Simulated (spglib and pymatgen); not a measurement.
Y3Si3Rh2 in Cmcm

```cif
data_Rh8Si12Y12
_chemical_formula_sum 'Y12 Si12 Rh8'
_space_group_name_H-M_alt 'Cmcm'
_space_group_IT_number 63
_space_group_name_Hall '-C 2c 2'
_cell_length_a 4.17803
_cell_length_b 10.65883
_cell_length_c 13.74512
_cell_angle_alpha 90.000
_cell_angle_beta 90.000
_cell_angle_gamma 90.000
loop_
_atom_site_label
_atom_site_type_symbol
_atom_site_symmetry_multiplicity
_atom_site_Wyckoff_symbol
_atom_site_fract_x
_atom_site_fract_y
_atom_site_fract_z
_atom_site_occupancy
Y1 Y 8 f 0.00000 0.08001 0.61379 1
Y2 Y 4 c 0.00000 0.64382 0.25000 1
Si1 Si 8 f 0.00000 0.61138 0.03937 1
Si2 Si 4 c 0.00000 0.33529 0.25000 1
Rh1 Rh 8 f 0.00000 0.21399 0.07983 1
```

Task: How many optical modes are there at Γ, of which symmetry, and which show in IR and Raman spectra?

Result: Point group mmm, 16 atoms in the primitive cell, 48 modes. Γ = 8Ag + 5B1g + 3B2g + 8B3g + 3Au + 8B1u + 8B2u + 5B3u. Acoustic: B1u + B2u + B3u. IR active: 7B1u + 7B2u + 4B3u. Raman active: 8Ag + 5B1g + 3B2g + 8B3g. Silent: 3Au. (Labels as in phonopy's character tables, standard setting.)

Coordinates from mp-1105749 of the Materials Project (computed, not measured). By spglib and pymatgen, symprec 0.01 Å.
